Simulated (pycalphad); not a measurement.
An equivalent pycalphad script:

```python
from pycalphad import Database, equilibrium, calculate, variables as v
import numpy as np
db = Database('COST507.tdb')
comps = ['AL', 'ZN', 'VA']
phases = ['FCC_A1', 'HCP_ZN', 'LIQUID']
eq = equilibrium(db, comps, phases, {v.X('ZN'): 0.0067, v.T: np.arange(1100, 349, -25), v.P: 101325, v.N: 1}, output=['HM', 'SM'])
```

Source of the numbers: pycalphad with the COST 507 light-alloy database (1999); pressure 1 atm. The data set is of 1999 and partly superseded. Amounts are mole fractions of atoms. Kinetics are ignored, which matters at the lower temperatures.

Results at three of the temperatures:

```
T = 1050.00 K, P = 101325 Pa, N = 1 mol of atoms
G = -46812 J/mol, H = 32588 J/mol, S = 75.62 J/(mol K)  (SER reference)
chemical potentials (J/mol): Al -46453, Zn -100032
phase             fraction      x(Al)      x(Zn)
LIQUID              1.0000     0.9933     0.0067
```

```
T = 1025.00 K, P = 101325 Pa, N = 1 mol of atoms
G = -44931 J/mol, H = 31794 J/mol, S = 74.85 J/(mol K)  (SER reference)
chemical potentials (J/mol): Al -44582, Zn -96715
phase             fraction      x(Al)      x(Zn)
LIQUID              1.0000     0.9933     0.0067
```

```
T = 350.00 K, P = 101325 Pa, N = 1 mol of atoms
G = -10072 J/mol, H = 1374 J/mol, S = 32.70 J/(mol K)  (SER reference)
chemical potentials (J/mol): Al -10029, Zn -16467
phase             fraction      x(Al)      x(Zn)
FCC_A1              1.0000     0.9933     0.0067
```

Changes of the phase set, refined by bisection:

```csv
T (K),phases above,phases below
930.8,liquid,fcc + liquid
927.1,fcc + liquid,fcc
```

FCC_A1 is fcc.
